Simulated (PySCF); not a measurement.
Gas-phase reaction: 4 CH3 = C4H10 (n-butane) + H2

Computed with PySCF and rigid-rotor harmonic-oscillator thermochemistry at 1 bar. The comparison is the NASA 1993 polynomial table, which mixes measured and estimated data. † marks an energy on the PBE0/def2-TZVP geometry and frequencies; other levels use their own. 6-31G* has spherical d functions here. Open shells (unrestricted): CH3 (multiplicity 2); the rest are closed-shell singlets.

Levels: a) M06-2X/def2-TZVP†; b) r2SCAN/def2-TZVP†; c) HF/6-31G*; d) PBE0/def2-TZVP; e) LDA/def2-TZVP†.

Problem. Order the levels by the distance of their ΔH°(298 K) from the table for this reaction, closest first.

Solution. a (-6 kJ), d (+25 kJ), b (+73 kJ), e (-161 kJ), c (+271 kJ)

The table gives -713 kJ. The order holds for this reaction alone, and for the 1993 entries, some of which have been revised since.
